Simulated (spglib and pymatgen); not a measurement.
Simulated powder pattern, Co Kα, λ = 1.79026 Å (kinematic, ideal powder, no thermal factors, no anomalous dispersion; the 14 strongest lines at most, above 1 %, up to 2θ = 90°):

```csv
2θ (°),I/Imax (%)
20.27,53
29.35,12
31.84,75
31.99,100
39.53,43
41.20,12
42.49,27
45.76,64
57.10,14
58.64,11
59.90,21
66.35,11
74.36,12
75.98,9.4
```

Task: Pick the candidate that matches the pattern.
A) Li2Cr2H4O9, C2/c (No. 15), a = 7.6142 Å, b = 7.8456 Å, c = 12.9730 Å, α = γ = 90.00°, β = 96.36°
B) RbPH2O4, P2₁/c (No. 14), a = 8.3610 Å, b = 6.5338 Å, c = 9.4238 Å, α = γ = 90.00°, β = 112.56°
C) Rb3CrH6O6, R-3c, hexagonal axes (No. 167), a = b = 11.3032 Å, c = 11.9114 Å, α = β = 90.00°, γ = 120.00°
D) RbPH2O4, P2₁/c (No. 14), a = 7.6680 Å, b = 6.2747 Å, c = 9.6822 Å, α = γ = 90.00°, β = 108.44°

Result: C, Rb3CrH6O6, R-3c, hexagonal axes (No. 167), a = b = 11.3032 Å, c = 11.9114 Å, α = β = 90.00°, γ = 120.00°

Other candidates: RbPH2O4, DFT-relaxed, Materials Project mp-722348; RbPH2O4, DFT-relaxed, Materials Project mp-703528; Li2Cr2H4O9, DFT-relaxed, Materials Project mp-696441.

Structure: Materials Project mp-1200241, relaxed with DFT. (spglib and pymatgen; tolerance 0.01 Å.)
